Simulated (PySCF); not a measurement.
Gas-phase reaction: AgH = Ag + H

Method: PySCF energies plus ideal-gas RRHO corrections (1 bar). † marks an energy on the PBE0/def2-TZVP geometry and frequencies. MP2 and CCSD(T) freeze the core. Open shells (unrestricted): Ag (multiplicity 2), H (multiplicity 2); the rest are closed-shell singlets. B3LYP is the form with VWN-RPA correlation. Ag: scalar-relativistic def2 core potential, no spin-orbit coupling. MP2 isn't extrapolated to the basis-set limit. CCSD(T) isn't extrapolated to the basis-set limit. Warning, large T1 diagnostic: AgH (CCSD(T)/def2-SVP†).

```tsv
level	ΔH°(298 K), kJ
B3LYP/def2-TZVP†	…
BLYP/def2-TZVP†	…
CCSD(T)/def2-SVP†	210
M06-2X/def2-TZVP†	194
MP2/def2-SVP†	193
MP2/def2-TZVPP†	…
PBE0/def2-QZVP†	…
LDA/def2-TZVP†	277
```

**Question.** What belongs in the gaps?

**Answer.** 
- B3LYP/def2-TZVP†, ΔH°(298 K), kJ: 221
- BLYP/def2-TZVP†, ΔH°(298 K), kJ: 230
- MP2/def2-TZVPP†, ΔH°(298 K), kJ: 209
- PBE0/def2-QZVP†, ΔH°(298 K), kJ: 214
